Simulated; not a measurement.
System: C2N2, charge 0, singlet. C2N2 (SMILES N#CC#N).
B3LYP-D3(BJ)/def2-TZVP minimum from the program:
```xyz
4

N      0.0000     0.0000    -1.8403
C      0.0000     0.0000    -0.6880
C      0.0000     0.0000     0.6880
N      0.0000     0.0000     1.8403
```

Hartree-Fock and CCSD(T) correlation energies in hartree. UHF or UKS for unpaired electrons; spin-orbit terms are left out. Correlated methods leave the cores frozen. No relativity. The restricted determinant of C2N2 (N#CC#N, singlet) is unstable towards broken spin symmetry in at least one set run.

```tsv
basis	X	E(HF)	E(corr, CCSD(T))
cc-pVTZ	3	-184.64968	-0.70387
cc-pVQZ	4	-184.66152	-0.74247
cc-pV5Z	5	-184.66395	withheld
```

Fit E(corr) = E∞ + A/X³ to X = 3 and 4, predict X = 5, and compare with the run.

A = (-0.70387 - (-0.74247))/(1/27 - 1/64) = 1.8027; E∞ = -0.74247 - A/64 = -0.77064; at X = 5, E∞ + A/125 = -0.75622. The run gave -0.75551, 0.71 mEh above the prediction. The same form on X = 4 and 5 gives E∞ = -0.76919, 1.45 mEh above the first estimate.
